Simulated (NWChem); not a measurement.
```csv
,SMILES,formula,geometry optimised at
A,[OH][Cd][I],CdHOI,PBE0/def2-SVP
B,[NH]=[Cr](=[O])([SH])[SH],CrNH3S2O,B3LYP/6-31G* (spherical d)
C,[Te](N)C,CH5NTe,PBE0/def2-SVP
D,[CH3][Hf]([CH3])=[S],C2H6HfS,PBE0/def2-SVP
```

Problem. Rank by dipole moment, lowest first, as NWChem gives it at LDA (Slater exchange, PW92)/def2-SVP; def2 core potentials past Kr. Flexible species stand in one conformer each, which need not be the lowest.

Solution. B (1.26 D), A (1.55 D), C (2.13 D), D (5.30 D)
